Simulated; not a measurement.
Bond stretch in HF, singlet.

- NEVPT2 = SC NEVPT2 on CASSCF(8,5)/cc-pVDZ, frozen core
- UMP2 = MP2 on UHF/cc-pVDZ, frozen core
- UHF/cc-pVDZ

Energies are in mEh, each relative to the lowest point of its own curve between 0.74 and 1.11 Å, where full CI is lowest.

```
R / Å      NEVPT2        UMP2         UHF
-----  ----------  ----------  ----------
0.64        195.6       193.3       180.7
0.69        113.1       111.3       101.2
0.74         59.9        58.7        50.8
0.77         38.4        37.3        30.9
0.81         18.7        17.9        13.3
0.83         11.9        11.4         7.6
0.86          5.0         4.6         2.3
0.89          1.2         1.1         0.0
0.92          0.0         0.0         0.2
0.95          0.8         1.0         2.5
1.00          5.6         6.0         9.7
1.04         11.8        12.3  (withheld)
1.11         25.9        26.6        34.8
1.18         42.3        43.2        54.2
1.28         67.2        68.5  (withheld)
1.40   (withheld)       125.8       111.5
1.54        126.6  (withheld)       128.0
1.75        161.2       188.7       138.4
1.92        179.9       197.2  (withheld)
2.19        196.6       202.7       143.8
2.58        205.5       205.0       144.6
2.99        207.9       205.6  (withheld)
```

Some entries are withheld; supply them.


- 1.04, UHF: 17.6
- 1.28, UHF: 83.6
- 1.40, NEVPT2: 96.4
- 1.54, UMP2: 163.7
- 1.92, UHF: 141.7
- 2.99, UHF: 144.9

The unrestricted determinant behind UMP2, UHF is spin-contaminated at 1.40 to 2.99 Å (<S²> up to 1.0, against 0.00 for a pure singlet).
